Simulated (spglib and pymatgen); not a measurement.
## ErInNi$_{4}$ in F-43m

Space group F-43m (No. 216); a = b = c = 6.9482 Å, α = β = γ = 90.00°

| atom | site | symmetry | x | y | z |
|---|---|---|---|---|---|
| Er | 4c | -43m | 0.2500 | 0.2500 | 0.2500 |
| In | 4a | -43m | 0.0000 | 0.0000 | 0.0000 |
| Ni | 16e | .3m | 0.6260 | 0.6260 | 0.6260 |

Problem. Do the factor-group analysis of the Γ-point phonons.

Solution. Point group -43m, 6 atoms in the primitive cell, 18 modes. Γ = A1 + E + T1 + 4T2. Acoustic: T2. IR active: 3T2. Raman active: A1 + E + 3T2. Silent: T1. (Labels as in phonopy's character tables, standard setting.)

The structure is the DFT-relaxed one (GGA, GGA+U or r2SCAN) of Materials Project entry mp-1024983. (spglib and pymatgen; tolerance 0.01 Å.)
